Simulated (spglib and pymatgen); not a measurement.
Nd: trigonal, a = 3.7285 Å, b = 3.7285 Å, c = 26.6901 Å, α = 90.00°, β = 90.00°, γ = 120.00°.

Q: Compute d for (221) and (302) and their interplanar angle.

A: d(221) = 0.932 Å, d(302) = 1.073 Å, angle between normals 30.1°; both lie in the zone [4 -1 -6].

Q: Give the spacings of the planes (103) and (-1 1 3) and the angle between them.

A: d(103) = 3.035 Å, d(-1 1 3) = 3.035 Å, angle between normals 109.0°; both lie in the zone [-3 -6 1].

Q: Give the spacings of the planes (123) and (3 -1 2) and the angle between them.

A: d(123) = 1.209 Å, d(3 -1 2) = 1.215 Å, angle between normals 59.6°; both lie in the zone [1 1 -1].

Structure: Materials Project mp-974788, relaxed with DFT. Worked out with spglib and pymatgen to 0.01 Å.
